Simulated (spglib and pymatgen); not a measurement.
The cell below is in an arbitrary setting: basis, origin, orientation and order of atoms are not standard.

```cif
data_Ba5Gd8O21Zn4
_chemical_formula_sum 'Ba5 Gd8 O21 Zn4'
_space_group_name_H-M_alt 'P 1'
_space_group_IT_number 1
_cell_length_a 10.35179
_cell_length_b 10.35179
_cell_length_c 10.35179
_cell_angle_alpha 85.474
_cell_angle_beta 147.372
_cell_angle_gamma 85.474
loop_
_space_group_symop_operation_xyz
  'x, y, z'
loop_
_atom_site_label
_atom_site_type_symbol
_atom_site_fract_x
_atom_site_fract_y
_atom_site_fract_z
_atom_site_occupancy
Ba1 Ba 0.68545 0.76348 0.43906 1
Ba2 Ba 0.54705 0.36848 0.97246 1
Ba3 Ba 0.08045 0.69668 0.11086 1
Ba4 Ba 0.40865 0.97348 0.50586 1
Ba5 Ba 0.01365 0.04028 0.83406 1
Gd1 Gd 0.13605 0.13678 0.61516 1
Gd2 Gd 0.71425 0.44868 0.72506 1
Gd3 Gd 0.29965 0.78308 0.80526 1
Gd4 Gd 0.90435 0.42218 0.56146 1
Gd5 Gd 0.79445 0.95388 0.13966 1
Gd6 Gd 0.37985 0.28828 0.21986 1
Gd7 Gd 0.95805 0.60018 0.32976 1
Gd8 Gd 0.18975 0.31478 0.38346 1
O1 O 0.74855 0.23688 0.39936 1
O2 O 0.34555 0.50008 0.54556 1
O3 O 0.97395 0.14308 0.26776 1
O4 O 0.44855 0.96208 0.98536 1
O5 O 0.47715 0.14308 0.77096 1
O6 O 0.94055 0.96208 0.47736 1
O7 O 0.84235 0.50008 0.04236 1
O8 O 0.64555 0.77488 0.95956 1
O9 O 0.53415 0.47988 0.36596 1
O10 O 0.04705 0.36848 0.47246 1
O11 O 0.55995 0.25708 0.57896 1
O12 O 0.61695 0.59388 0.17396 1
O13 O 0.04215 0.47988 0.87396 1
O14 O 0.92055 0.96038 0.00706 1
O15 O 0.15355 0.77488 0.46756 1
O16 O 0.51245 0.02958 0.34596 1
O17 O 0.17355 0.77658 0.93786 1
O18 O 0.12015 0.59388 0.67716 1
O19 O 0.05195 0.25708 0.07096 1
O20 O 0.25175 0.23688 0.90256 1
O21 O 0.58165 0.70738 0.59896 1
Zn1 Zn 0.58805 0.07508 0.22486 1
Zn2 Zn 0.29465 0.57988 0.01346 1
Zn3 Zn 0.50605 0.66188 0.72006 1
Zn4 Zn 0.79945 0.15708 0.93146 1
```

**Question.** Reduce this cell to its standard setting and name the space group.

**Answer.** Tetragonal, point group 4/m, Pearson symbol tI76; the primitive cell holds 38 atoms. Sites, in one of the equivalent choices of origin:

Space group I4/m (No. 87); a = b = 14.050 Å, c = 5.816 Å, α = β = γ = 90.00°

| atom | site | symmetry | x | y | z |
|---|---|---|---|---|---|
| Ba | 8h | m.. | 0.4666 | 0.1384 | 0.0000 |
| Ba | 2a | 4/m.. | 0.0000 | 0.0000 | 0.0000 |
| Gd | 8h | m.. | 0.1427 | 0.0890 | 0.5000 |
| Gd | 8h | m.. | 0.1672 | 0.2474 | 0.0000 |
| Zn | 8h | m.. | 0.2524 | 0.0410 | 0.0000 |
| O | 16i | 1 | 0.2589 | 0.1475 | 0.2460 |
| O | 16i | 1 | 0.0469 | 0.1785 | 0.2484 |
| O | 8h | m.. | 0.0346 | 0.3735 | 0.0000 |
| O | 2b | 4/m.. | 0.0000 | 0.0000 | 0.5000 |

Coordinates from mp-16538 of the Materials Project (computed, not measured). By spglib and pymatgen, symprec 0.01 Å.
